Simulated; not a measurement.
This concerns the energy of the reaction as written. Reaction: 2 Si (diamond) + Mo (bcc) + 2 N2 (gas) → cell A. Negative: the products are lower in energy.

Cell A: a slab of composition MoSi2N4, 7 atoms, hexagonal cell of 2.91 Å (7.3 Å²), symmetry P-6m2, 7.1 Å thick under 16 Å of vacuum, in-plane vectors held at the given values, so it may be strained; planes from bottom to top: N | Si | N | Mo | N | Si | N; a model cell; spin state with PBE: run without spin, k-point mesh 12×12×1.
```yaml
crystal:
  lattice:
    - [2.90900, 0.00000, 0.00000]
    - [-1.45450, 2.51927, 0.00000]
    - [0.00000, 0.00000, 23.00000]
  atoms:
    - { symbol: Mo, position: [0.33333, 0.66667, 0.50000] }
    - { symbol: N, position: [0.66667, 0.33333, 0.55453] }
    - { symbol: N, position: [0.66667, 0.33333, 0.44547] }
    - { symbol: Si, position: [0.66667, 0.33333, 0.63102] }
    - { symbol: Si, position: [0.66667, 0.33333, 0.36898] }
    - { symbol: N, position: [0.33333, 0.66667, 0.65361] }
    - { symbol: N, position: [0.33333, 0.66667, 0.34639] }
```

Reference: Si (diamond, Fd-3m), 2 atoms in the cell, k-point mesh 10×10×10 on the run's own vectors. Conventional cell: a = b = c = 5.470 Å, α = β = γ = 90.00°.

Reference: Mo (bcc, Im-3m), 1 atom in the cell; spin state with PBE: run without spin, k-point mesh 26×26×26 on the run's own vectors. Conventional cell: a = b = c = 3.1612 Å, α = β = γ = 90.00°.

Reference: an isolated N2 molecule (singlet) in a box of 11 × 11 × 13 Å.

Computed with an electronic-structure code (plane waves, PAW), the program's default PAW set, cutoff 420 eV, 500 eV for r2SCAN. The structures are at rest with PBE, within the held lattices; other levels are single points on them. HSE06 runs on coarser k-point meshes, mended by the PBE difference between the two meshes. Some cells are metallic or hold partly filled levels, where a hybrid on a coarse mesh is less sure. Neutral cells; Fermi-Dirac smearing of at most 0.10 eV in the solids, energies taken to zero width. The lattices are those relaxed with PBE or held as stated, so at other levels the solids can be strained, which adds to the spread. A dispersion term (D3(BJ), or D4 for r2SCAN) was computed beside these levels and is taken off wherever the name lacks it. No zero-point or thermal terms. Cells are local rest points, mostly with their start's symmetry. The d electrons get no Hubbard U. No correction for cell size. Cell A has symmetry P-6m2 and got no random move, so less symmetric positions, which may lie lower, weren't tried.

Question: Predict the value from PBE.

Answer: -6.22 eV, for 2 Si (diamond) + Mo (bcc) + 2 N2 (gas) → cell A.

Question: What do the other levels give, and how wide is the spread?

Answer: 
```tsv
Functional	value (eV)	less PBE
r2SCAN	-7.46	-1.24
HSE06	-6.80	-0.58
```

The levels span 1.24 eV, from r2SCAN (-7.46) to PBE (-6.22).

The program is a quantum-chemistry and plane-wave code.
